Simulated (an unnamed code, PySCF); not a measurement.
Reaction (SMILES): CCC(=O)O → [CH3] (CH3) + [CH2]C(=O)O (the C-C bond at the site shown breaks; other sites are not compared here)
Structures are relaxed separately at B3LYP-D3(BJ)/def2-TZVP in the unnamed code, one conformer each, not searched for the lowest.

Wanted: bond dissociation energy (enthalpy at 298 K, with B3LYP-D3(BJ) rigid-rotor harmonic-oscillator terms from PySCF), in kJ/mol. Correlated levels leave the core frozen unless marked. UHF or UKS for open shells. No spin-orbit coupling. No relativistic terms. Basis-set limits of correlation are two-point, X^-3; Hartree-Fock from the larger set. [CCSD(T)-MP2]/basis is that difference in the basis named.

```
level                                                     program  bond dissociation energy (kJ/mol)  minus last row
-------------------------------------------------  --------------  ---------------------------------  --------------
HF/STO-3G                                                 unnamed                              306.0           -60.6
HF/6-31G                                                  unnamed                              221.4          -145.2
HF/cc-pVTZ                                                unnamed                              232.0          -134.6
RI-HF/aug-cc-pVTZ                                         unnamed                              230.4          -136.2
PBE0/def2-TZVP                                            unnamed                              348.6           -18.0
r2SCAN0-D4/def2-TZVPD                             unnamed + dftd4                              326.9           -39.7
RPA@PBE/cc-pVTZ                                           unnamed                              350.2           -16.4
CCSD/cc-pVTZ                                              unnamed                              347.8           -18.8
CCSD(T)/6-31G*                                            unnamed                              357.9            -8.7
RI-MP2/CBS(cc-pVTZ,cc-pVQZ)+[CCSD(T)-MP2]/cc-pVTZ         unnamed                              366.6             0.0
```
